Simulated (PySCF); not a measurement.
AlCl₂, SMILES [Cl][Al+][Cl], charge +1. Coordinates come from a TPSSh-D3(BJ)/def2-TZVP optimisation. The multiplicity is an assumed one; other spin states were not compared. The isomer is the one that the SMILES or the coordinates give; other isomers of the formula were not compared.

PySCF with TDA-ωB97X/def2-SVPD puts the lowest singlet excitations at 6.05, 6.05, 6.49, 6.49, 7.67, 7.73 eV.

Q: What are the lowest excitation roots from ADC(2)/aug-cc-pVDZ run with PySCF? (Estimate from the structure and the level; the computed values follow.)

A: 6.06, 6.06, 6.60, 6.60, 7.74, 7.79 eV. S1 differs by 0.01 eV (second minus first; roots are paired by order, and the bases may differ).
